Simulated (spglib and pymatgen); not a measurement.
Space group Pnma (No. 62); a = 12.9275 Å, b = 4.1689 Å, c = 13.6252 Å, α = β = γ = 90.00°

| atom | site | symmetry | x | y | z |
|---|---|---|---|---|---|
| Pr | 4c | .m. | 0.2121 | 0.2500 | 0.3640 |
| Pr | 4c | .m. | 0.0738 | 0.2500 | 0.1313 |
| Pr | 4c | .m. | 0.0397 | 0.2500 | 0.6525 |
| Se | 4c | .m. | 0.2273 | 0.7500 | 0.1928 |
| Se | 4c | .m. | 0.0896 | 0.2500 | 0.8921 |
| Se | 4c | .m. | 0.1329 | 0.7500 | 0.4976 |
| N | 4c | .m. | 0.0439 | 0.2500 | 0.2971 |

Q: Expand the sites to the full conventional cell.

A: 28 atoms, in fractional coordinates:

| atom | x | y | z |
|---|---|---|---|
| Pr | 0.2121 | 0.2500 | 0.3640 |
| Pr | 0.2879 | 0.7500 | 0.8640 |
| Pr | 0.7121 | 0.2500 | 0.1360 |
| Pr | 0.7879 | 0.7500 | 0.6360 |
| Pr | 0.0738 | 0.2500 | 0.1313 |
| Pr | 0.4262 | 0.7500 | 0.6313 |
| Pr | 0.5738 | 0.2500 | 0.3687 |
| Pr | 0.9262 | 0.7500 | 0.8687 |
| Pr | 0.0397 | 0.2500 | 0.6525 |
| Pr | 0.4603 | 0.7500 | 0.1525 |
| Pr | 0.5397 | 0.2500 | 0.8475 |
| Pr | 0.9603 | 0.7500 | 0.3475 |
| Se | 0.2273 | 0.7500 | 0.1928 |
| Se | 0.2727 | 0.2500 | 0.6928 |
| Se | 0.7273 | 0.7500 | 0.3072 |
| Se | 0.7727 | 0.2500 | 0.8072 |
| Se | 0.0896 | 0.2500 | 0.8921 |
| Se | 0.4104 | 0.7500 | 0.3921 |
| Se | 0.5896 | 0.2500 | 0.6079 |
| Se | 0.9104 | 0.7500 | 0.1079 |
| Se | 0.1329 | 0.7500 | 0.4976 |
| Se | 0.3671 | 0.2500 | 0.9976 |
| Se | 0.6329 | 0.7500 | 0.0024 |
| Se | 0.8671 | 0.2500 | 0.5024 |
| N | 0.0439 | 0.2500 | 0.2971 |
| N | 0.4561 | 0.7500 | 0.7971 |
| N | 0.5439 | 0.2500 | 0.2029 |
| N | 0.9561 | 0.7500 | 0.7029 |

The structure is the DFT-relaxed one (GGA, GGA+U or r2SCAN) of Materials Project entry mp-1209746. Worked out with spglib and pymatgen to 0.01 Å.
